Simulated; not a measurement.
A thermal frame of NaCl (rock salt), cell Na32Cl32, begun in the crystal structure [in the run: it stayed crystalline; mean temperature 523 K (target 540 K); density 2.07 g/cm³, volume +5 % from the start crystal's], from MD with r2SCAN at 540 K. Level of theory: r2SCAN (plane waves, PAW).

```yaml
plane_wave_cutoff: 500 eV
k-points: Γ only
Fermi-Dirac width: 0.046 eV
spin: not polarised; no spin-orbit coupling
```

A check of the k-sampling: on the last frame of the same run a denser mesh moved the r2SCAN forces by 0.001 eV/Å rms, the static pressure by -0.02 GPa and the free energy by -1 meV/atom.

```
CELL_PARAMETERS angstrom
     11.45461     0.00000     0.00000
      0.00000    11.45461     0.00000
      0.00000     0.00000    11.45461
ATOMIC_POSITIONS crystal
  Na 0.98459 0.01273 0.98057
  Na 0.99682 0.25891 0.25439
  Na 0.23925 0.99170 0.23237
  Na 0.24016 0.28680 0.04179
  Cl 0.24588 0.01202 0.98690
  Cl 0.24473 0.23761 0.24617
  Cl 0.95558 0.97383 0.22749
  Cl 0.98627 0.25128 0.02411
  Na 0.99168 0.97104 0.49542
  Na 0.00865 0.24558 0.76979
  Na 0.24923 0.00137 0.76584
  Na 0.24406 0.23040 0.51481
  Cl 0.21618 0.97789 0.49847
  Cl 0.24991 0.23638 0.77915
  Cl 0.99012 0.00751 0.74934
  Cl 0.98252 0.23966 0.48615
  Na 0.98154 0.47546 0.00314
  Na 0.97835 0.72622 0.25679
  Na 0.20877 0.46910 0.28556
  Na 0.22900 0.75858 0.00550
  Cl 0.22853 0.50945 0.03389
  Cl 0.22327 0.74856 0.23815
  Cl 0.98749 0.49126 0.26272
  Cl 0.99647 0.73999 0.01709
  Na 0.98063 0.48900 0.52535
  Na 0.00283 0.73369 0.76225
  Na 0.25204 0.47456 0.75888
  Na 0.22946 0.74645 0.52186
  Cl 0.22430 0.50329 0.52304
  Cl 0.23246 0.69736 0.76300
  Cl 0.00102 0.47387 0.75706
  Cl 0.95554 0.72852 0.53079
  Na 0.47537 0.98604 0.99868
  Na 0.50828 0.25047 0.24289
  Na 0.73022 0.99272 0.23490
  Na 0.74384 0.22760 0.95726
  Cl 0.73744 0.99727 0.96036
  Cl 0.73746 0.23319 0.24000
  Cl 0.47432 0.97357 0.23351
  Cl 0.48745 0.22520 0.98892
  Na 0.47941 0.98801 0.45998
  Na 0.50461 0.21373 0.74095
  Na 0.75288 0.97367 0.74174
  Na 0.76154 0.19577 0.50534
  Cl 0.72024 0.97995 0.49689
  Cl 0.76127 0.22825 0.72962
  Cl 0.49423 0.97227 0.72649
  Cl 0.47603 0.25000 0.49906
  Na 0.49906 0.49895 0.98330
  Na 0.46776 0.72535 0.24571
  Na 0.74824 0.52900 0.21759
  Na 0.73869 0.74974 0.98973
  Cl 0.73397 0.46753 0.97704
  Cl 0.72159 0.75610 0.24482
  Cl 0.47336 0.49411 0.25371
  Cl 0.47408 0.73772 0.98127
  Na 0.48595 0.49513 0.50597
  Na 0.47708 0.73704 0.75163
  Na 0.72704 0.49436 0.72269
  Na 0.73578 0.75016 0.50343
  Cl 0.73723 0.47106 0.47878
  Cl 0.74261 0.73291 0.76638
  Cl 0.49053 0.47765 0.76127
  Cl 0.48465 0.74525 0.50641
```

Task: Give the forces on all atoms (eV/Å), the static pressure (no kinetic part), the Kohn-Sham gap at the supercell's Γ point.

Result: 
```tsv
atom	Fx Fy Fz
Na1	0.027 -0.250 0.477
Na2	-0.389 -0.427 0.080
Na3	-0.303 -0.076 0.037
Na4	0.150 -0.397 -1.224
Cl5	-0.435 -0.374 0.547
Cl6	-0.065 -0.287 1.129
Cl7	0.660 0.156 0.338
Cl8	0.135 -0.356 -0.463
Na9	-0.441 0.210 -0.102
Na10	-0.104 -0.130 -0.148
Na11	-0.013 -0.092 -0.507
Na12	-0.249 0.066 -0.009
Cl13	0.508 0.259 0.018
Cl14	-0.098 0.162 -0.460
Cl15	0.289 -0.372 -0.214
Cl16	0.655 -0.133 0.243
Na17	0.136 0.553 -0.071
Na18	0.127 0.386 -0.086
Na19	0.684 0.437 -0.226
Na20	0.101 -0.247 -0.086
Cl21	0.061 -0.103 -0.278
Cl22	0.100 0.072 0.599
Cl23	-0.441 0.171 -0.081
Cl24	-0.532 -0.055 -0.477
Na25	-0.120 -0.175 -0.268
Na26	-0.275 -0.105 0.246
Na27	-0.157 -0.222 0.171
Na28	0.099 -0.262 -0.132
Cl29	0.167 -0.299 -0.377
Cl30	0.126 0.982 -0.063
Cl31	-0.227 0.238 0.174
Cl32	0.710 0.217 -0.361
Na33	0.317 0.035 -0.268
Na34	-0.178 0.078 -0.032
Na35	-0.147 0.158 -0.048
Na36	-0.186 0.225 0.579
Cl37	-0.091 -0.268 0.789
Cl38	0.084 -0.064 0.057
Cl39	0.209 0.173 0.012
Cl40	0.165 0.272 0.147
Na41	-0.011 -0.014 0.603
Na42	-0.073 0.163 0.096
Na43	-0.230 0.052 -0.415
Na44	-0.308 0.807 -0.456
Cl45	0.213 -0.205 -0.124
Cl46	-0.259 0.151 0.140
Cl47	-0.248 0.274 0.169
Cl48	0.092 -0.326 -0.042
Na49	-0.252 -0.174 0.536
Na50	-0.025 0.152 -0.003
Na51	-0.250 -0.669 0.339
Na52	0.025 0.078 0.301
Cl53	0.179 0.417 0.266
Cl54	0.044 -0.288 -0.114
Cl55	0.155 -0.129 -0.077
Cl56	0.248 0.135 0.442
Na57	0.048 -0.061 -0.162
Na58	0.094 -0.079 -0.189
Na59	0.212 -0.203 0.144
Na60	-0.528 -0.313 -0.077
Cl61	-0.107 0.362 0.286
Cl62	-0.021 -0.093 -0.534
Cl63	0.041 0.052 -0.646
Cl64	-0.096 -0.245 -0.143
```
* **static pressure (no kinetic part)**: -0.37 GPa
* **Kohn-Sham gap at the supercell's Γ point**: 5.19 eV
